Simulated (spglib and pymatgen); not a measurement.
**LiTiMnF6: a form to analyse**

```cif
data_F18Li3Mn3Ti3
_chemical_formula_sum 'Li3 Ti3 Mn3 F18'
_space_group_name_H-M_alt 'P321'
_space_group_IT_number 150
_space_group_name_Hall 'P 3 2"'
_cell_length_a 8.91916
_cell_length_b 8.91916
_cell_length_c 4.71961
_cell_angle_alpha 90.000
_cell_angle_beta 90.000
_cell_angle_gamma 120.000
loop_
_atom_site_label
_atom_site_type_symbol
_atom_site_symmetry_multiplicity
_atom_site_Wyckoff_symbol
_atom_site_fract_x
_atom_site_fract_y
_atom_site_fract_z
_atom_site_occupancy
Li1 Li 1 a 0.00000 0.00000 0.00000 1
Li2 Li 2 d 0.33333 0.66667 0.49335 1
Ti1 Ti 3 f 0.68555 0.68555 0.50000 1
Mn1 Mn 3 e 0.00000 0.64768 0.00000 1
F1 F 6 g 0.21937 0.10805 0.24383 1
F2 F 6 g 0.21980 0.44000 0.26919 1
F3 F 6 g 0.53468 0.10676 0.27615 1
```

### Question
List the strongest reflections for Ag Kα radiation (λ = 0.560885 Å).

### Answer
Simulated powder pattern, Ag Kα, λ = 0.560885 Å (kinematic, ideal powder, no thermal factors, no anomalous dispersion; the 30 strongest lines at most, above 1 %, up to 2θ = 30°):

```
2θ (°)  d (Å)  I/Imax (%)                    hkl
------  -----  ----------  ---------------------
7.21    4.460          31             (1 1 -2 0)
9.93    3.241         100             (1 1 -2 1)
10.77   2.989         2.4  (0 2 -2 1)+(2 0 -2 1)
11.02   2.919         1.7             (2 1 -3 0)
12.51   2.575         7.1             (3 0 -3 0)
14.25   2.260          47  (3 0 -3 1)+(0 3 -3 1)
14.45   2.230         4.7             (2 2 -4 0)
15.45   2.086         7.9             (1 1 -2 2)
15.99   2.016          24             (2 2 -4 1)
16.53   1.951         1.9  (3 1 -4 1)+(1 3 -4 1)
17.58   1.835         2.8  (1 2 -3 2)+(2 1 -3 2)
18.55   1.740          53  (0 3 -3 2)+(3 0 -3 2)
19.15   1.686         3.2             (4 1 -5 0)
19.46   1.659         3.6  (2 3 -5 1)+(3 2 -5 1)
19.93   1.621         3.4             (2 2 -4 2)
20.35   1.587          21  (1 4 -5 1)+(4 1 -5 1)
21.75   1.487          24             (3 3 -6 0)
21.79   1.484         9.5             (1 1 -2 3)
22.02   1.468         1.6  (5 0 -5 1)+(0 5 -5 1)
22.15   1.460         2.7             (4 2 -6 0)
23.60   1.372         3.6  (1 4 -5 2)+(4 1 -5 2)
24.12   1.342         5.8  (3 0 -3 3)+(0 3 -3 3)
25.20   1.285         5.9             (2 2 -4 3)
26.10   1.242         4.2  (0 6 -6 1)+(6 0 -6 1)
27.11   1.196         6.7  (5 2 -7 1)+(2 5 -7 1)
27.12   1.196         1.7  (5 1 -6 2)+(1 5 -6 2)
27.50   1.180         3.5                 (0004)
28.23   1.150         6.9  (4 1 -5 3)+(1 4 -5 3)
28.74   1.130         8.7  (6 0 -6 2)+(0 6 -6 2)
29.96   1.085         2.2             (4 4 -8 1)
```

Structure: Materials Project mp-17467, relaxed with DFT. Worked out with spglib and pymatgen to 0.01 Å.
